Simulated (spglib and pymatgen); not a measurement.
Space group P4₃32 (No. 212); a = 6.760 Å, b = 6.760 Å, c = 6.760 Å, α = 90.00°, β = 90.00°, γ = 90.00°

```csv
atom,site,symmetry,x,y,z
Ba,4a,.32,0.1250,0.1250,0.1250
Si,8c,.3.,0.4174,0.4174,0.4174
```

In the conventional cell, repeated periodically, the Si atom at (0.4174, 0.4174, 0.4174) of the first cell is removed; no atom relaxes.

Question: Which space group has the crystal after this change?

Answer: Trigonal, point group 3 (order 3, from 24), Pearson symbol hR11. Sites in one of the equivalent settings:

Space group R3, hexagonal axes (No. 146); a = b = 9.5603 Å, c = 11.7090 Å, α = β = 90.00°, γ = 120.00°

```
atom  site  symmetry       x       y       z
----  ----  --------  ------  ------  ------
Ba      9b         1  0.2500  0.2500  0.6250
Ba      3a        3.  0.0000  0.0000  0.1250
Si      3a        3.  0.0000  0.0000  0.8326
Si      9b         1  0.3884  0.1116  0.1942
Si      9b         1  0.1116  0.3884  0.0558
```

Structure: Materials Project mp-7275, relaxed with DFT. (spglib and pymatgen; tolerance 0.01 Å.)
